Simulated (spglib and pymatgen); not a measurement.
Space group Cmcm (No. 63); a = 4.3084 Å, b = 16.3816 Å, c = 11.2284 Å, α = 90.00°, β = 90.00°, γ = 90.00°

```tsv
atom	site	symmetry	x	y	z
Cs	4c	m2m	0.0000	0.7442	0.2500
Y	4a	2/m..	0.0000	0.0000	0.0000
Cd	4c	m2m	0.0000	0.4606	0.2500
Se	4c	m2m	0.0000	0.0604	0.2500
Se	8f	m..	0.0000	0.3832	0.0453
```

All Se atoms are moved by 0.15 Å along [100], the rest is kept.

### Question
Give the symmetry of the changed crystal and its independent sites.

### Answer
Orthorhombic, point group mm2 (order 4, from 8), Pearson symbol oS24. Sites in one of the equivalent settings:

Space group Ama2 (No. 40); a = 11.228 Å, b = 16.382 Å, c = 4.308 Å, α = 90.00°, β = 90.00°, γ = 90.00°

```json
[
 {"atom": "Cs", "site": "4b", "symmetry": "m..", "x": "0.2500", "y": "0.2558", "z": "0.0000"},
 {"atom": "Y", "site": "4a", "symmetry": "..2", "x": "0.0000", "y": "0.0000", "z": "0.0000"},
 {"atom": "Cd", "site": "4b", "symmetry": "m..", "x": "0.2500", "y": "0.0394", "z": "0.5000"},
 {"atom": "Se", "site": "4b", "symmetry": "m..", "x": "0.7500", "y": "0.0604", "z": "0.0348"},
 {"atom": "Se", "site": "8c", "symmetry": "1", "x": "0.0453", "y": "0.1168", "z": "0.5348"}
]
```

Structure: Materials Project mp-11116, relaxed with DFT. (spglib and pymatgen; tolerance 0.01 Å.)
